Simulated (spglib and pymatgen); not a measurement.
# MnTlI3: one structure

```yaml
crystal:
  lattice:
    - [10.24004, 0.00000, 0.00000]
    - [0.00000, 4.32293, 0.00000]
    - [0.00000, 0.00000, 16.43102]
  atoms:
    - { symbol: Mn, position: [0.66208, 0.25000, 0.55579] }
    - { symbol: Mn, position: [0.33792, 0.75000, 0.44421] }
    - { symbol: Mn, position: [0.83792, 0.75000, 0.05579] }
    - { symbol: Mn, position: [0.16208, 0.25000, 0.94421] }
    - { symbol: Tl, position: [0.94367, 0.25000, 0.32473] }
    - { symbol: Tl, position: [0.05633, 0.75000, 0.67527] }
    - { symbol: Tl, position: [0.55633, 0.75000, 0.82473] }
    - { symbol: Tl, position: [0.44367, 0.25000, 0.17527] }
    - { symbol: I, position: [0.97997, 0.75000, 0.89782] }
    - { symbol: I, position: [0.02003, 0.25000, 0.10218] }
    - { symbol: I, position: [0.52003, 0.25000, 0.39782] }
    - { symbol: I, position: [0.47997, 0.75000, 0.60218] }
    - { symbol: I, position: [0.71958, 0.75000, 0.20998] }
    - { symbol: I, position: [0.28042, 0.25000, 0.79002] }
    - { symbol: I, position: [0.78042, 0.25000, 0.70998] }
    - { symbol: I, position: [0.21958, 0.75000, 0.29002] }
    - { symbol: I, position: [0.82699, 0.75000, 0.49439] }
    - { symbol: I, position: [0.17301, 0.25000, 0.50561] }
    - { symbol: I, position: [0.67301, 0.25000, 0.99439] }
    - { symbol: I, position: [0.32699, 0.75000, 0.00561] }
```

Problem. Give the reciprocal lattice vectors (with 2π) and the volume of the Brillouin zone.

Solution. rows in 1/Å:
```
0.6136  0.0000  0.0000
0.0000  1.4535  0.0000
0.0000  0.0000  0.3824
```

Zone volume 0.3410 Å⁻³.

Problem. How many irreducible k-points remain of a Γ-centred 6×10×4 mesh, with time reversal?

Solution. 72 of 240.

Coordinates from mp-23443 of the Materials Project (computed, not measured). By spglib and pymatgen, symprec 0.01 Å.
